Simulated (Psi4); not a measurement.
Br$_{3}$Si, charge +1, singlet, at a GFN2-xTB geometry (a state made from the parent by changing its charge); HF/STO-3G (Psi4 1.11).

Psi4 was given this input:
```
memory 2 GB

molecule {
1 1
  Br    2.01702864   -0.73388577    0.00999544
  Si    0.00017420    0.00030098   -0.01683705
  Br   -1.64382265   -1.37963243   -0.03942368
  Br   -0.37327567    2.11339781    0.03616306
}

set basis sto-3g
set reference uhf
set stability_analysis follow
set scf_type pk

energy('scf')
print_variables()
```

The log (banner, timings and long lists left out):

```
   => Loading Basis Set <=

    Name: STO-3G
    Role: ORBITAL
    Keyword: BASIS

         ---------------------------------------------------------
                                   SCF
               by Justin Turney, Rob Parrish, Andy Simmonett
                          and Daniel G. A. Smith
                              UHF Reference
         ---------------------------------------------------------

  ==> Geometry <==

    Molecular point group: c1
    Full point group: C1

    Geometry (in Angstrom), charge = 1, multiplicity = 1:

       Center              X                  Y                   Z               Mass
    ------------   -----------------  -----------------  -----------------  -----------------
         BR           2.017031002575    -0.733881688576     0.009767088681    78.918337600000
         SI           0.000176562575     0.000305061424    -0.017065401319    27.976926534650
         BR          -1.643820287425    -1.379628348576    -0.039652031319    78.918337600000
         BR          -0.373273307425     2.113401891424     0.035934708681    78.918337600000

  Running in c1 symmetry.

  Rotational constants: A =      0.03091  B =      0.03091  C =      0.01546 [cm^-1]
  Rotational constants: A =    926.64689  B =    926.64688  C =    463.33119 [MHz]
  Nuclear repulsion =  885.499754202905592

  Charge       = 1
  Multiplicity = 1
  Electrons    = 118
  Nalpha       = 59
  Nbeta        = 59

  ==> Algorithm <==

  SCF Algorithm Type is PK.
  DIIS enabled.
  MOM disabled.
  Fractional occupation disabled.
  Guess Type is SAD.
  Energy threshold   = 1.00e-06
  Density threshold  = 1.00e-06
  Integral threshold = 1.00e-12

  ==> Primary Basis <==

  Basis Set: STO-3G
    Blend: STO-3G
    Number of shells: 29
    Number of basis functions: 63
    Number of Cartesian functions: 66
    Spherical Harmonics?: true
    Max angular momentum: 2

  ==> Integral Setup <==

  Using in-core PK algorithm.
   Calculation information:
      Number of atoms:                   4
      Number of AO shells:              29
      Number of primitives:             87
      Number of atomic orbitals:        66
      Number of basis functions:        63

      Integral cutoff                 1.00e-12
      Number of threads:                 1

  Performing in-core PK
  Using 4066272 doubles for integral storage.
  We computed 41651 shell quartets total.
  Whereas there are 94830 unique shell quartets.

  ==> DiskJK: Disk-Based J/K Matrices <==

    J tasked:                  Yes
    K tasked:                  Yes
    wK tasked:                  No
    Schwarz Cutoff:          1E-12

  Minimum eigenvalue in the overlap matrix is 3.6126698254E-01.
  Reciprocal condition number of the overlap matrix is 2.0604902264E-01.
    Using symmetric orthogonalization.

  ==> Pre-Iterations <==

  SCF Guess: Superposition of Atomic Densities via on-the-fly atomic UHF (no occupation information).

   -------------------------
    Irrep   Nso     Nmo
   -------------------------
     A         63      63
   -------------------------
    Total      63      63
   -------------------------

  ==> Iterations <==

                        Total Energy        Delta E     RMS |[F,P]|

   @UHF iter SAD: -7915.32979562004493   -7.91533e+03   0.00000e+00
   @UHF iter   1: -7919.09260626457126   -3.76281e+00   9.67232e-03 DIIS/ADIIS
   @UHF iter   2: -7919.40968052480548   -3.17074e-01   5.26183e-03 DIIS/ADIIS
   @UHF iter   3: -7919.50793976067962   -9.82592e-02   5.03776e-04 DIIS/ADIIS
   @UHF iter   4: -7919.50945033311473   -1.51057e-03   1.19436e-04 DIIS/ADIIS
   @UHF iter   5: -7919.50960886041776   -1.58527e-04   2.92126e-05 DIIS
   @UHF iter   6: -7919.50961884351091   -9.98309e-06   2.84365e-06 DIIS
   @UHF iter   7: -7919.50961890882809   -6.53172e-08   3.05497e-07 DIIS
  Energy and wave function converged.

    Wavefunction stable under totally symmetric rotations.
    Lowest totally symmetric eigenvalue: 0.168325
    Lowest UHF->UHF stability eigenvalues:
       A 0.168325

    Stability analysis over.

  ==> Post-Iterations <==

   @Spin Contamination Metric:  -1.421085472E-14
   @S^2 Expected:                0.000000000E+00
   @S^2 Observed:               -1.421085472E-14
   @S   Expected:                0.000000000E+00
   @S   Observed:                0.000000000E+00

    Orbital Energies [Eh]
    ---------------------

    Alpha Occupied:

[...]
    Alpha Virtual:

[...]
      63A      0.142646

    Beta Occupied:

[...]
    Beta Virtual:

[...]
      63A      0.142646

    Final Occupation by Irrep:
              A
    DOCC [    59 ]
    SOCC [     0 ]
    NA   [    59 ]
    NB   [    59 ]

  @UHF Final Energy: -7919.50961890882809

   => Energetics <=

    Nuclear Repulsion Energy =            885.4997542029055921
    One-Electron Energy =              -12820.1648606222261151
    Two-Electron Energy =                4015.1554875104925486
    Total Energy =                      -7919.5096189088289975

  UHF NO Occupations:
  HONO-2 :   57  A 2.0000000
  HONO-1 :   58  A 2.0000000
  HONO-0 :   59  A 2.0000000
  LUNO+0 :   60  A 0.0000000
  LUNO+1 :   61  A 0.0000000
  LUNO+2 :   62  A 0.0000000
  LUNO+3 :   63  A -0.0000000

Computation Completed

Properties will be evaluated at   0.000000,   0.000000,   0.000000 [a0]

Properties computed using the SCF density matrix

 Multipole Moments:

 ------------------------------------------------------------------------------------
     Multipole            Electronic (a.u.)      Nuclear  (a.u.)        Total (a.u.)
 ------------------------------------------------------------------------------------

 L = 1.  Multiply by 2.5417464519 to convert [e a0] to [Debye]
 Dipole X            :         -0.0001651            0.0005313            0.0003662
 Dipole Y            :         -0.0002853            0.0009180            0.0006326
 Dipole Z            :          0.0159606           -0.0513511           -0.0353905
 Magnitude           :                                                    0.0353980

 ------------------------------------------------------------------------------------

  Variable Map:
  ----------------------------------------------------------------------------
[...]
  Array Variable Map:
  ----------------------------------------------------------------------------
[...]
[...]
```
